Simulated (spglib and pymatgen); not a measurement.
# Ho$_{4}$MnS$_{7}$: a form to analyse

```
Ho4MnS7
1.0
    6.23958    -1.88804     0.00000
    6.23958     1.88804     0.00000
   -2.95596     0.00000    11.02171
Ho Mn S
4 1 7
Cartesian
  6.29660   0.00000   8.76777
  3.23752   0.00000   2.19001
  9.53507   0.00000  10.95888
  0.14007   0.00000   4.76358
  9.33624   0.00000   6.37716
  8.21310   0.00000   3.96230
  1.41973   0.00000   7.12994
  1.42671   0.00000  10.45409
  8.07660   0.00000   0.57203
 -1.84891   0.00000   8.55505
 11.37252   0.00000   2.36746
  4.69533   0.00000   5.54392
```

Q: Give the reciprocal lattice vectors (with 2π) and the volume of the Brillouin zone.

A: rows in 1/Å:
```
 0.5035  -1.6639   0.1350
 0.5035   1.6639   0.1350
 0.0000   0.0000   0.5701
```

Zone volume 0.9552 Å⁻³.

Q: Reduce the Γ-centred 6×6×2 Monkhorst–Pack mesh by symmetry and time reversal: how many points are left?

A: 26 of 72.

Structure: Materials Project mp-1223970, relaxed with DFT. By spglib and pymatgen, symprec 0.01 Å.
